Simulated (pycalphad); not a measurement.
All values are pycalphad results on the COST 507 light-alloy database (1999) (1 atm), not direct measurements. The database dates from 1999; later assessments differ in places, in temperatures and in the compounds included. Phase fractions are per mole of atoms.

### Question
Give the equilibrium state of Al-56.4Sn (at.%) at 277 °C.

### Answer
liquid, fraction 0.584, with 96.5 Sn at.%; fcc, fraction 0.416, with 0.01 Sn at.%.

### Question
Give the equilibrium state of Al-56.4Sn (at.%) at 177 °C.

### Answer
```
T = 450.00 K, P = 101325 Pa, N = 1 mol of atoms
G = -19440 J/mol, H = 4179 J/mol, S = 52.49 J/(mol K)  (SER reference)
chemical potentials (J/mol): Al -13571, Sn -23978
phase             fraction      x(Al)      x(Sn)
BCT_A5              0.5668     0.0050     0.9950
FCC_A1              0.4332     1.0000   9.57e-06
```

FCC_A1 is fcc; BCT_A5 is bct (Sn).
